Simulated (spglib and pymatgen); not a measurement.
This cell was written in a non-standard basis with a shifted origin.

```xyz
36
Lattice="8.3473 15.9640 0.0000 8.3473 15.9640 -8.4593 -8.3473 0.0000 0.0000" Properties=species:S:1:pos:R:3 pbc="T T T"
Ce     8.0869    21.4425    -7.1700
Ce     0.8965    16.9226    -3.2552
Ce    -4.4340     1.4016    -0.1842
Ce    -0.8435    11.4220    -5.6935
Ce     9.2438    21.8855    -3.2552
Ce     2.3851    19.4040    -5.8903
Ce     8.9924    29.8674    -8.3286
Ce    13.1660    29.8674    -7.4848
Ce     1.8019     9.3836    -4.4138
Ce     5.0701    21.8855    -4.0989
Ce     5.0701    16.9226    -4.0989
Ce     8.0869    17.3656    -7.1700
Ce     8.9924    24.9046    -8.3286
Ce     1.8019    13.4605    -4.4138
Ce     4.8187    24.9046    -7.4848
Ce    -2.3717     9.3836    -2.9404
Ce    -1.7886     3.4401    -1.4639
Ce     3.3302    11.4220    -1.6606
Ce    -4.4340     5.4785    -0.1842
Ce     5.9756    13.4605    -2.9404
Sn     3.1244    14.7536    -1.8344
Sn     7.2980    24.0545    -5.5197
Sn     3.1244     8.0905    -1.8344
Sn     5.5151    19.4040    -6.5957
Sn     6.7645    16.0725    -1.2901
Sn     7.6404    19.4040    -4.5345
Sn    10.5958    27.3860    -7.0493
Sn     4.3738    11.4220    -4.9881
Sn     3.4667    19.4040    -2.8196
Sn    -1.5828     6.7716    -1.2901
Sn     0.2002    11.4220    -2.3661
Sn     2.5908    16.0725    -6.0640
Sn    10.9381    22.7355    -6.0640
Sn     1.3414     3.4401    -0.7585
Sn     7.2980    14.7536    -5.5197
Sn    -1.9251    11.4220    -0.3049
```

**Question.** Reduce this cell to its standard setting and name the space group.

**Answer.** Orthorhombic, point group mmm, Pearson symbol oP36; the primitive cell holds 36 atoms. Sites, in one of the equivalent choices of origin:

Space group Pnma (No. 62); a = 8.347 Å, b = 15.964 Å, c = 8.459 Å, α = β = γ = 90.00°

| atom | site | symmetry | x | y | z |
|---|---|---|---|---|---|
| Ce | 8d | 1 | 0.1235 | 0.1223 | 0.3371 |
| Ce | 8d | 1 | 0.0151 | 0.5946 | 0.2001 |
| Ce | 4c | .m. | 0.3066 | 0.2500 | 0.0116 |
| Sn | 8d | 1 | 0.2820 | 0.0413 | 0.0322 |
| Sn | 4c | .m. | 0.4316 | 0.2500 | 0.4050 |
| Sn | 4c | .m. | 0.1770 | 0.2500 | 0.6486 |

Structure: Materials Project mp-21693, relaxed with DFT. Worked out with spglib and pymatgen to 0.01 Å.
